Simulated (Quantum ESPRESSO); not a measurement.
```
GaKRb2Cl6
1.0
    0.00000     5.38454     5.38454
    5.38454     0.00000     5.38454
    5.38454     5.38454     0.00000
K Rb Ga Cl
1 2 1 6
Direct
  0.50000   0.50000   0.50000
  0.75000   0.75000   0.75000
  0.25000   0.25000   0.25000
  0.00000   0.00000   0.00000
  0.77767   0.22233   0.22233
  0.22233   0.77767   0.77767
  0.22233   0.77767   0.22233
  0.77767   0.22233   0.77767
  0.22233   0.22233   0.77767
  0.77767   0.77767   0.22233
```
Geometry: a computed entry of the Materials Project; it was not checked against measured cells. It is KRb2GaCl6 in Fm-3m; whether this form has been observed was not checked. Stability against distortions was not tested.

A lattice sum over point charges, one formal value an element (K +1, Rb +1, Ga +3, Cl -1), with no Sternheimer factor, costs far less than a self-consistent run. Taken along the main axis of each site's self-consistent tensor, it gives:

```json
[
 {"site": "Cl (atoms 5, 6, 7, 8, 9, 10)", "V along that axis, point charges (a.u.)": "0.055"}
]
```

Problem. How do the values of a PBE PAW density (pw.x of a modified build of Quantum ESPRESSO, JTH datasets) with the all-electron reconstruction of Petrilli and co-workers compare?

Solution. 
```
site  Vzz, PAW (a.u.)  PAW over point charges
----  ---------------  ----------------------
Cl              1.333                      24
```
  Cores are frozen. Against all-electron runs on small test molecules, this scheme's |Vzz| missed by −3 to −9 % on Cl.
